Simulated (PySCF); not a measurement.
Gas-phase reaction: 2 SiHCl₂ + 3 H ⇌ Si₂H₅ + 4 Cl

Energies from PySCF, thermal terms from the rigid-rotor harmonic-oscillator model, ideal gas at 1 bar. † marks an energy on the PBE0/def2-TZVP geometry and frequencies; other levels use their own. MP2 and CCSD(T) freeze the core. 6-31G* has spherical d functions here. Open shells (unrestricted): SiHCl₂ (multiplicity 2), H (multiplicity 2), Si₂H₅ (multiplicity 2), Cl (multiplicity 2, electronic degeneracy 6). Spin-orbit splitting is ignored; it lowers the true energy and changes the entropy of Cl. SiHCl₂, Si₂H₅: computed as isolated molecules; such fragments, hydroxides, amides, oligomers or adducts are transient or little studied in the gas. MP2 isn't extrapolated to the basis-set limit; its ΔH°(298 K) is 337.4 kJ in def2-SVP and 432.7 kJ in def2-TZVPP. CCSD(T) isn't extrapolated to the basis-set limit; its ΔH°(298 K) is 243.1 kJ in def2-SVP and 314.6 kJ in def2-TZVPP. The harmonic model lacks anharmonicity and excited electronic states, which grow with temperature; levels with a mode under 35 cm⁻¹ are left out. Internal rotation in Si₂H₅ is treated as a harmonic vibration of one conformer, which makes the entropy rough.

```
level                ΔE electronic, kJ  ΔH°(298 K), kJ  ΔS°(298 K), J/K  ΔG°(1400 K), kJ
-------------------  -----------------  --------------  ---------------  ---------------
CCSD(T)/def2-TZVPP†                274             315               28              290
HF/6-31G*                          136             179               27              157
HF/def2-TZVP†                      195             236               28              211
M06-2X/def2-TZVP†                  357             398               28              373
MP2/def2-TZVPP†                    392             433               28              408
PBE0/def2-TZVP                     351             392               28              367
LDA/def2-TZVP†                     468             509               28              484
ωB97M-V/def2-TZVP†                 341             382               28              357
```
ΔH° is lowest at HF/6-31G* and highest at LDA/def2-TZVP†. No reference value is set beside these.
